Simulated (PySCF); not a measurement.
PySCF input file for C4H5ClSi, SMILES C=CC#C[SiH2]Cl, TDDFT-PBE0/def2-SVPD. The structure is a stationary point at B3LYP-D3(BJ)/def2-SVP. The structure was generated by enumeration, and PubChem lists no compound with its InChIKey, so it may never have been made.

```python
import numpy as np
from pyscf import gto, scf, dft, tdscf

mol = gto.M(
    atom='''
    C    -3.47291437   -0.93649797    1.06401540
    C    -2.63537229   -1.49796062    0.17510484
    C    -1.33225424   -1.00865733   -0.11781232
    C    -0.20887704   -0.60439548   -0.38430644
    Si    1.46082222    0.00726761   -0.77163540
    Cl    1.88448838    1.68348343    0.38508643
    H    -3.19067438   -0.04465104    1.62907642
    H    -4.46289137   -1.36200945    1.24370581
    H    -2.94864409   -2.39307369   -0.37617984
    H     2.47025107   -1.03605338   -0.46108672
    H     1.54065314    0.39989125   -2.20109816
    ''',
    basis='def2-SVPD',
    charge=0,
    spin=0,
    max_memory=1600,
    verbose=4,
)
mf = dft.RKS(mol, xc='pbe0').density_fit(auxbasis='def2-universal-jkfit')
mf.grids.level = 3
mf.conv_tol = 1e-9
mf.max_cycle = 100
mf.kernel()
mf.grids = dft.Grids(mol).set(level=1).build(with_non0tab=True)  # coarser grid for the response kernel
td = tdscf.TDDFT(mf)
td.singlet = True
td.nstates = 10
td.conv_tol = 1e-4
td.positive_eig_threshold = 1e-6
td.kernel(x0=td.get_init_guess(mf, 15))
td.analyze()
tt = tdscf.TDA(mf)
tt.singlet = False
tt.nstates = 4
tt.conv_tol = 1e-4
tt.positive_eig_threshold = 1e-6
tt.kernel(x0=tt.get_init_guess(mf, 9))
tt.analyze(verbose=3)
```

Log of the run:

```
PySCF version 2.14.0

[INPUT] verbose = 4
[INPUT] num. atoms = 11
[INPUT] num. electrons = 60
[INPUT] charge = 0
[INPUT] spin (= nelec alpha-beta = 2S) = 0
[INPUT] symmetry False subgroup None
[INPUT] Mole.unit = angstrom
[INPUT] Symbol           X                Y                Z      unit          X                Y                Z       unit  Magmom
[INPUT]  1 C     -3.472914370000  -0.936497970000   1.064015400000 AA   -6.562857013366  -1.769724679511   2.010697698320 Bohr   0.0
[INPUT]  2 C     -2.635372290000  -1.497960620000   0.175104840000 AA   -4.980131864368  -2.830735317184   0.330900190686 Bohr   0.0
[INPUT]  3 C     -1.332254240000  -1.008657330000  -0.117812320000 AA   -2.517595641891  -1.906086107235  -0.222633018900 Bohr   0.0
[INPUT]  4 C     -0.208877040000  -0.604395480000  -0.384306440000 AA   -0.394720399310  -1.142141928125  -0.726233919507 Bohr   0.0
[INPUT]  5 Si     1.460822220000   0.007267610000  -0.771635400000 AA    2.760553912479   0.013733792480  -1.458179574019 Bohr   0.0
[INPUT]  6 Cl     1.884488380000   1.683483430000   0.385086430000 AA    3.561166923125   3.181322617943   0.727707886986 Bohr   0.0
[INPUT]  7 H     -3.190674380000  -0.044651040000   1.629076420000 AA   -6.029500730866  -0.084378236777   3.078508269787 Bohr   0.0
[INPUT]  8 H     -4.462891370000  -1.362009450000   1.243705810000 AA   -8.433642412985  -2.573824839569   2.350263360430 Bohr   0.0
[INPUT]  9 H     -2.948644090000  -2.393073690000  -0.376179840000 AA   -5.572129768917  -4.522253870002  -0.710876871183 Bohr   0.0
[INPUT] 10 H      2.470251070000  -1.036053380000  -0.461086720000 AA    4.668097981214  -1.957857138630  -0.871327620474 Bohr   0.0
[INPUT] 11 H      1.540653140000   0.399891250000  -2.201098160000 AA    2.911412487551   0.755684942110  -4.159472695684 Bohr   0.0

nuclear repulsion = 281.188588363978
number of shells = 73
number of NR pGTOs = 257
number of NR cGTOs = 171
basis = def2-SVPD
ecp = {}


[settings echo left out]
init E= -904.768397986099
  HOMO = -0.295507089374656  LUMO = -0.118410755730323  gap/eV = 4.81904
cycle= 1 E= -904.259600989346  delta_E= 0.509  |g|= 0.358  |ddm|= 8.21
  HOMO = -0.236755505909485  LUMO = -0.0387911275665278  gap/eV = 5.38689
cycle= 2 E= -904.258644940276  delta_E= 0.000956  |g|= 0.362  |ddm|= 2.29
  HOMO = -0.273078916697832  LUMO = -0.0588486472757319  gap/eV = 5.82950
cycle= 3 E= -904.29395248015  delta_E= -0.0353  |g|= 0.0862  |ddm|= 0.778
  HOMO = -0.275958400169582  LUMO = -0.0621387972673815  gap/eV = 5.81833
cycle= 4 E= -904.295282401515  delta_E= -0.00133  |g|= 0.0491  |ddm|= 0.169
  HOMO = -0.274763378917899  LUMO = -0.0604340448656746  gap/eV = 5.83220
cycle= 5 E= -904.29592996198  delta_E= -0.000648  |g|= 0.00762  |ddm|= 0.0814
  HOMO = -0.274198680776358  LUMO = -0.0598555235229425  gap/eV = 5.83257
cycle= 6 E= -904.295945334233  delta_E= -1.54e-05  |g|= 0.00172  |ddm|= 0.0201
  HOMO = -0.274340176592863  LUMO = -0.0599956401887702  gap/eV = 5.83261
cycle= 7 E= -904.295946017781  delta_E= -6.84e-07  |g|= 0.000629  |ddm|= 0.00506
  HOMO = -0.274350341500344  LUMO = -0.0600119387481528  gap/eV = 5.83245
cycle= 8 E= -904.295946117734  delta_E= -1e-07  |g|= 0.00021  |ddm|= 0.00112
  HOMO = -0.274344422218876  LUMO = -0.0599988304044685  gap/eV = 5.83264
cycle= 9 E= -904.295946130157  delta_E= -1.24e-08  |g|= 4.51e-05  |ddm|= 0.000383
  HOMO = -0.274340411553258  LUMO = -0.0599951507080942  gap/eV = 5.83263
cycle= 10 E= -904.295946130758  delta_E= -6.01e-10  |g|= 1.08e-05  |ddm|= 0.000122
  HOMO = -0.274342906254086  LUMO = -0.0599966472177185  gap/eV = 5.83266
Extra cycle  E= -904.295946130739  delta_E= 1.96e-11  |g|= 1.43e-05  |ddm|= 5.61e-05
converged SCF energy = -904.295946130739
tot grids = 45808
Overwritten attributes  positive_eig_threshold  of <class 'pyscf.tdscf.rks.TDDFT'>


******** <class 'pyscf.tdscf.rks.TDDFT'> for <class 'pyscf.df.df_jk.DFRKS'> ********
nstates = 10 singlet
deg_eia_thresh = 1.000e-03
wfnsym = None
conv_tol = 0.0001
eigh lindep = 1e-12
eigh level_shift = 0
eigh max_cycle = 100


Excitation energies (eV)
[4.99189987 5.12842484 5.190443   6.53009678 6.69356171 6.72852512
 6.78605069 6.94483746 7.07595367 7.22420576]

** Singlet excitation energies and oscillator strengths **
Excited State   1:      4.99190 eV    248.37 nm  f=0.0001
      29 -> 31       -0.54337
      30 -> 32        0.43132
Excited State   2:      5.12842 eV    241.76 nm  f=0.0003
      29 -> 31       -0.44017
      30 -> 32       -0.54046
Excited State   3:      5.19044 eV    238.87 nm  f=0.2683
      26 -> 31        0.11332
      29 -> 32       -0.27381
      30 -> 31        0.62753
Excited State   4:      6.53010 eV    189.87 nm  f=0.0498
      28 -> 31        0.66972
      29 -> 32        0.17493
Excited State   5:      6.69356 eV    185.23 nm  f=0.7325
      26 -> 31       -0.13623
      27 -> 32        0.10730
      28 -> 31       -0.20390
      29 -> 32        0.55891
      30 -> 31        0.27982
      30 -> 36       -0.12574
Excited State   6:      6.72853 eV    184.27 nm  f=0.0045
      27 -> 31        0.66546
      28 -> 32       -0.20269
Excited State   7:      6.78605 eV    182.70 nm  f=0.0038
      27 -> 31        0.20779
      28 -> 32        0.66255
Excited State   8:      6.94484 eV    178.53 nm  f=0.0009
      30 -> 33        0.66715
      30 -> 34       -0.19233
Excited State   9:      7.07595 eV    175.22 nm  f=0.0216
      27 -> 32        0.68642
Excited State  10:      7.22421 eV    171.62 nm  f=0.0027
      30 -> 33        0.18327
      30 -> 34        0.66306

** Transition electric dipole moments (AU) **
state          X           Y           Z        Dip. S.      Osc.
  1         0.0301     -0.0068     -0.0023      0.0010      0.0001
  2        -0.0486     -0.0040      0.0180      0.0027      0.0003
  3         1.3063      0.0715     -0.6311      2.1097      0.2683
  4         0.5133      0.0785     -0.2037      0.3111      0.0498
  5         1.9547      0.4668     -0.6540      4.4665      0.7325
  6        -0.1460     -0.0459      0.0616      0.0272      0.0045
  7         0.1125     -0.0642      0.0788      0.0230      0.0038
  8         0.0251     -0.0444      0.0524      0.0053      0.0009
  9        -0.3239     -0.1251      0.0624      0.1244      0.0216
 10        -0.0350      0.0725     -0.0947      0.0154      0.0027

** Transition velocity dipole moments (imaginary part, AU) **
state          X           Y           Z        Dip. S.      Osc.
  1         0.0066     -0.0030      0.0017      0.0001      0.0002
  2        -0.0094     -0.0002      0.0026      0.0001      0.0003
  3         0.2468      0.0134     -0.1195      0.0754      0.2634
  4         0.1248      0.0192     -0.0496      0.0184      0.0511
  5         0.4766      0.1166     -0.1565      0.2652      0.7189
  6        -0.0345     -0.0135      0.0173      0.0017      0.0045
  7         0.0261     -0.0133      0.0166      0.0011      0.0030
  8         0.0078     -0.0135      0.0161      0.0005      0.0013
  9        -0.0866     -0.0342      0.0160      0.0089      0.0229
 10        -0.0137      0.0258     -0.0333      0.0020      0.0049

** Transition magnetic dipole moments (imaginary part, AU) **
state          X           Y           Z
  1         0.1614      0.0670     -0.0546
  2         0.3042      0.1643      0.0210
  3        -0.3577      0.5589     -0.6870
  4        -0.2105      0.2956     -0.3472
  5        -0.5381      0.9226     -1.1857
  6         0.4976     -0.1906     -0.2256
  7        -0.6686      0.0498      0.3459
  8         0.0463     -0.0470     -0.0529
  9         0.4059     -0.6285      0.7765
 10        -0.1590      0.5447      0.5120
Overwritten attributes  positive_eig_threshold  of <class 'pyscf.tdscf.rks.TDA'>


******** <class 'pyscf.tdscf.rks.TDA'> for <class 'pyscf.df.df_jk.DFRKS'> ********
nstates = 4 triplet
deg_eia_thresh = 1.000e-03
wfnsym = None
conv_tol = 0.0001
eigh lindep = 1e-12
eigh level_shift = 0
eigh max_cycle = 100


Excitation energies (eV)
[3.17798388 4.56823174 4.79501009 4.98352635]

** Triplet excitation energies and oscillator strengths **
Excited State   1:      3.17798 eV    390.13 nm  f=0.0000
Excited State   2:      4.56823 eV    271.41 nm  f=0.0000
Excited State   3:      4.79501 eV    258.57 nm  f=0.0000
Excited State   4:      4.98353 eV    248.79 nm  f=0.0000
```

Self-consistency was reached.
